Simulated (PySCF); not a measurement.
**A small calculation by hand: oscillator strength and radiative lifetime**

B(H)(OH)(SeH) (BH3OSe), SMILES B([SeH])O.

The structure is a stationary point at PBE0-D3(BJ)/def2-TZVP. Other conformers were not sampled.

PySCF with TDDFT-ωB97X/def2-SVPD puts the first singlet state with f over 0.02 at 6.46 eV (vertical), with the transition dipole (0.295, 0.886, 0.000) in atomic units.

Find the oscillator strength, the wavelength and the radiative lifetime that this transition would have in vacuum if emission retraced absorption.


|μ|² = 0.8720 au, so |μ| = 2.37 D. ΔE = 6.46/27.211 = 0.2374 hartree. f = (2/3) ΔE |μ|² = 0.138 (the program prints 0.138).
λ = 1239.84/6.46 = 192 nm; ν = 52103 cm⁻¹.
Einstein's coefficient A = 0.6670 ν² f s⁻¹ (ν in cm⁻¹) = 2.5e8 s⁻¹, so τ = 1/A = 4.0 ns. This state is S2; the lower singlet has f = 0.008. The figure is the radiative limit of this one transition; relaxation, internal conversion, crossing to triplets and a medium change what is measured.
